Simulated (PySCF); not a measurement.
Gas-phase reaction: Ge2H6 + 2 H + 2 SiH2 → 2 H3SiGeH3

Computed with PySCF and rigid-rotor harmonic-oscillator thermochemistry at 1 bar. † marks an energy on the PBE0/def2-TZVP geometry and frequencies; other levels use their own. MP2 and CCSD(T) freeze the core. Open shells (unrestricted): H (multiplicity 2); the rest are closed-shell singlets. B3LYP is the form with VWN-RPA correlation. Ge: all electrons, no relativistic terms. MP2 isn't extrapolated to the basis-set limit; its ΔH°(298 K) is -864.6 kJ in def2-SVP and -893.7 kJ in def2-TZVPP. CCSD(T) isn't extrapolated to the basis-set limit; its ΔH°(298 K) is -854.8 kJ in def2-SVP and -886.2 kJ in def2-TZVPP. The harmonic model lacks anharmonicity and excited electronic states, which grow with temperature; levels with a mode under 35 cm⁻¹ are left out. Internal rotation in Ge2H6, H3SiGeH3 is treated as a harmonic vibration of one conformer, which makes the entropy rough.

ΔH° and ΔS° at 298 K: B3LYP/def2-TZVP† -884 kJ, -359 J/K; BLYP/def2-TZVP† -856 kJ, -359 J/K; CCSD(T)/def2-TZVPP† -886 kJ, -359 J/K; HF/def2-TZVP† -771 kJ, -359 J/K; MP2/def2-TZVPP† -894 kJ, -359 J/K; PBE/def2-SVP -891 kJ, -358 J/K.

Task: With the heat capacities included, give log10 K (1 bar) at 500, 800, 1200, 1400, 2000 K from B3LYP/def2-TZVP†, BLYP/def2-TZVP†, CCSD(T)/def2-TZVPP†, HF/def2-TZVP†, MP2/def2-TZVPP†, PBE/def2-SVP.

Result: 
```
T (K)  B3LYP/def2-TZVP†  BLYP/def2-TZVP†  CCSD(T)/def2-TZVPP†  HF/def2-TZVP†  MP2/def2-TZVPP†  PBE/def2-SVP
-----  ----------------  ---------------  -------------------  -------------  ---------------  ------------
500                73.5             70.5                 73.7           61.7             74.5          74.3
800                38.6             36.8                 38.8           31.3             39.3          39.2
1200               19.3             18.1                 19.4           14.4             19.8          19.7
1400               13.8             12.8                 13.9            9.6             14.2          14.2
2000                4.0              3.3                  4.1            1.0              4.3           4.3
```
